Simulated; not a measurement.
Consider Te2Pt (1T sheet).

The cell holds 3 atoms: 1 Pt and 2 Te. Its edges and angles: a = 3.973 Å, b = 3.973 Å, c = 30.559 Å, α = 90.0°, β = 90.0°, γ = 120.0°. Vacuum lies along c.

```
Pt Te
1.0
     0.00000    2.80909    2.80909
     2.80909   -2.80909    0.00000
    17.64339   17.64339  -17.64339
Pt Te
1 2
Direct
  0.00000 0.00000 0.31708
  0.33333 0.66667 0.36207
  0.66667 0.33333 0.27210
```

The structure was relaxed with PBEsol. The structure was generated from a model, not taken from a measurement. The runs that relaxed it are not among those shown. The program's search for lower electronic states was switched off, so nothing shows that the state found is the lowest. Spin-orbit coupling is left out unless a run names it. PAW set soft_2, made with PBE.

A constrained-RPA run (non-magnetic PBEsol; Pt d + anion p, bands v9 to c2, 6×6×1 mesh, medium accuracy) builds 11 functions on bands 8.8 eV wide, with 18.0 electrons in the window. The bare on-site interaction is 15.1 eV and the bare J 0.58 eV.

What U and J survive the screening?

On the Pt d shell, U = 5.70 eV (38 % of the bare value), U′ = 4.82 eV, J = 0.43 eV.

The parent state is non-magnetic and the interaction static (zero frequency); U depends on the window and the orbitals, so it belongs to this model alone. Spin-orbit coupling, which is strong for atoms this heavy, is left out. A window that holds the anion p bands defines a model with explicit ligands; its U belongs to that model and is not the U of DFT+U.

Run time: 8.9 min on 8 threads of Arm Neoverse V2, shared host (SCF and constrained RPA, PBEsol, Te2Pt, 3 atoms, k-mesh 6×6×1, cutoff 420 eV, screening k-mesh 6×6×1).

[Paths, hosts, dates, memory and timing lines, banners, echoed tables and standing remarks are left out of the program output.]

[Logs are printed without paths, hosts, clocks, repeated set-up lines and the standing remarks that a program may print on its own settings, such as how far it seeks lower states.]

[Runs of the session that timed out or met a known fault of the program may be left out.]

[Hosts, paths, dates, database ids (printed as entryN), source tags and the programs' standing remarks are cut or masked in the printed files.]
